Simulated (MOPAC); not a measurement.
A run for MOPAC: PM3 on SiF-, 2S+1 = 3, a spin state set in the input, which need not be the lowest, a point of a bond scan (R = 1.663 Å). Charge -1.

```
PM3 1SCF PRECISE CHARGE=-1 UHF MS=1 THREADS=1
FSi

F      0.00000000 1     0.00000000 1     0.00000000 1
Si     0.00000000 1     0.00000000 1     1.66344400 1
```

It printed:

```
*******************************************************************************
 **                                                                           **
 **                              MOPAC v23.2.5                                **
 **                                                                           **
 *******************************************************************************
 ** MOPAC's Digital Object Identifier: https://doi.org/10.5281/zenodo.6511958 **
 **                                                                           **
 ** Please cite the open-source release paper for use of this MOPAC version:  **
 ** J. E. Moussa and J. J. P. Stewart (2026)                                  **
 ** MOPAC: An open-source semiempirical molecular orbital program             **
 ** J. Open Source Softw., 11(119), 8025, https://doi.org/10.21105/joss.08025 **
 *******************************************************************************

                              PM3 CALCULATION RESULTS

 *******************************************************************************
 *  PM3        - The PM3 Hamiltonian to be used
 *  UHF        - UNRESTRICTED HARTREE-FOCK CALCULATION
 *
 *
 *
 *                 CHARGE ON SYSTEM = -1
 *
 *
 *
 *  MS=        - IN MECI, MAGNETIC COMPONENT OF SPIN =  1.0
 *  PRECISE    - TIGHTER CRITERIA TO BE USED
 *  1SCF       - DO 1 SCF AND THEN STOP
 *  THREADS=1  - MULTI-THREADING NOT USED
 *  T=         - A TIME OF 172800.0 SECONDS REQUESTED
 *  DUMP=N     - RESTART FILE WRITTEN EVERY 7200.0 SECONDS REQUESTED
 *******************************************************************************
PM3 1SCF PRECISE CHARGE=-1 UHF MS=1 THREADS=1
 FSi

   ATOM   CHEMICAL          X               Y               Z
  NUMBER   SYMBOL      (ANGSTROMS)     (ANGSTROMS)     (ANGSTROMS)

     1       F          0.00000000  *   0.00000000  *   0.00000000  *
     2      Si          0.00000000  *   0.00000000  *   1.66344400  *



          CARTESIAN COORDINATES

    NO.       ATOM           X           Y           Z

     1         F          0.0000      0.0000      0.0000
     2        Si          0.0000      0.0000      1.6634

  F: (PM3): J. J. P. STEWART, J. COMP. CHEM. 10, 209 (1989).
 Si: (PM3): J. J. P. STEWART, J. COMP. CHEM. 10, 209 (1989).

           Empirical Formula: F Si  =     2 atoms



      MOLECULAR POINT GROUP   :   C*v


          UHF CALCULATION, NO. OF ALPHA ELECTRONS =    7
                           NO. OF BETA  ELECTRONS =    5

 -------------------------------------------------------------------------------
 PM3 1SCF PRECISE CHARGE=-1 UHF MS=1 THREADS=1
 FSi



     1SCF WAS SPECIFIED, SO BFGS WAS NOT USED
     SCF FIELD WAS ACHIEVED


                              PM3 CALCULATION
                                                       MOPAC v23.2.5 Linux




          FINAL HEAT OF FORMATION =        -72.65955 KCAL/MOL =    -304.00755 KJ/MOL


          COSMO AREA              =         82.12 SQUARE ANGSTROMS
          COSMO VOLUME            =         68.60 CUBIC ANGSTROMS

          IONIZATION POTENTIAL    =          2.439156 EV
          ALPHA SOMO LUMO (EV)    =         -2.439  5.996
          BETA  SOMO LUMO (EV)    =         -3.570  4.947
          NO. OF ALPHA ELECTRONS  =          7
          NO. OF BETA  ELECTRONS  =          5
          MOLECULAR WEIGHT        =         47.0839         POINT GROUP:  C*v

          MOLECULAR DIMENSIONS (Angstroms)

            Atom       Atom       Distance
           Si     2    F     1     1.66344
           Si     2    F     1     0.00000
            F     1   Si     2     0.00000


          SCF CALCULATIONS        =          1





   ATOM   CHEMICAL          X               Y               Z
  NUMBER   SYMBOL      (ANGSTROMS)     (ANGSTROMS)     (ANGSTROMS)

     1       F          0.00000000  *   0.00000000  *   0.00000000  *
     2      Si          0.00000000  *   0.00000000  *   1.66344400  *

                             CARTESIAN COORDINATES

   1    F        0.000000000     0.000000000     0.000000000
   2   Si        0.000000000     0.000000000     1.663444000


           Empirical Formula: F Si  =     2 atoms



      MOLECULAR POINT GROUP   :   C*v


          ALPHA EIGENVALUES
 -15.78315 -11.53984 -11.20005 -11.20005  -5.21560  -2.43916  -2.43916   5.99619


           BETA EIGENVALUES
 -15.57636 -11.41065 -10.72192 -10.72192  -3.57037   4.94670   4.94670   7.04625


              NET ATOMIC CHARGES AND DIPOLE CONTRIBUTIONS

  ATOM NO.   TYPE          CHARGE      No. of ELECS.   s-Pop       p-Pop
    1          F          -0.334001        7.3340     1.64501     5.68899
    2         Si          -0.665999        4.6660     1.84550     2.82050
 DIPOLE           X         Y         Z       TOTAL
 POINT-CHG.     0.000     0.000    -0.555     0.555
 HYBRID        -0.000    -0.000    -2.484     2.484
 SUM           -0.000    -0.000    -3.039     3.039


          ATOMIC ORBITAL ELECTRON POPULATIONS

     Atom    s        px        py        pz
    1  F   1.64501   1.96187   1.96187   1.76526
    2 Si   1.84550   1.03813   1.03813   0.74424


                    (SZ)    =    1.000000
                    (S**2)  =    2.004633


          ATOMIC ORBITAL SPIN POPULATIONS

    Atom   Total    s     px     py     pz
         Atomic
    1  F  0.0177 -0.026  0.038  0.038 -0.032
    2 Si  1.9823 -0.001  0.962  0.962  0.060

 **********************
 *                    *
 * JOB ENDED NORMALLY *
 *                    *
 **********************




 == MOPAC DONE ==
```

The run finished.

Cost: very roughly 0.020 core-seconds.
